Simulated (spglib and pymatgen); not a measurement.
```yaml
crystal:
  lattice:
    - [5.19951, 0.00000, 0.00000]
    - [0.00000, 5.19951, 0.00000]
    - [0.00000, 0.00000, 5.19951]
  atoms:
    - { symbol: Pm, position: [0.00000, 0.00000, 0.00000] }
    - { symbol: Nd, position: [0.00000, 0.50000, 0.50000] }
    - { symbol: Nd, position: [0.50000, 0.00000, 0.50000] }
    - { symbol: Nd, position: [0.50000, 0.50000, 0.00000] }
```

Problem. Give the reciprocal lattice vectors (with 2π) and the volume of the Brillouin zone.

Solution. rows in 1/Å:
```
1.2084  0.0000  0.0000
0.0000  1.2084  0.0000
0.0000  0.0000  1.2084
```

Zone volume 1.765 Å⁻³.

Problem. Reduce the Γ-centred 7×7×7 Monkhorst–Pack mesh by symmetry and time reversal: how many points are left?

Solution. 20 of 343.

The structure is the DFT-relaxed one (GGA, GGA+U or r2SCAN) of Materials Project entry mp-1186243. (spglib and pymatgen; tolerance 0.01 Å.)
